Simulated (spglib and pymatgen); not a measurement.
```yaml
crystal:
  lattice:
    - [3.61052, 0.00000, 0.00000]
    - [0.00000, 2.24280, 2.99124]
    - [0.00000, -2.24280, 2.99124]
  atoms:
    - { symbol: Y, position: [0.00000, 0.00314, 0.00314] }
    - { symbol: Ni, position: [0.50000, 0.61343, 0.61343] }
    - { symbol: C, position: [0.50000, 0.45584, 0.15060] }
    - { symbol: C, position: [0.50000, 0.15060, 0.45584] }
```

Question: Give the reciprocal lattice vectors (with 2π) and the volume of the Brillouin zone.

Answer: rows in 1/Å:
```
 1.7402   0.0000   0.0000
 0.0000   1.4007   1.0503
 0.0000  -1.4007   1.0503
```

Zone volume 5.120 Å⁻³.

Question: Reduce the Γ-centred 6×6×6 Monkhorst–Pack mesh by symmetry and time reversal: how many points are left?

Answer: 52 of 216.

Coordinates from mp-1066566 of the Materials Project (computed, not measured). By spglib and pymatgen, symprec 0.01 Å.
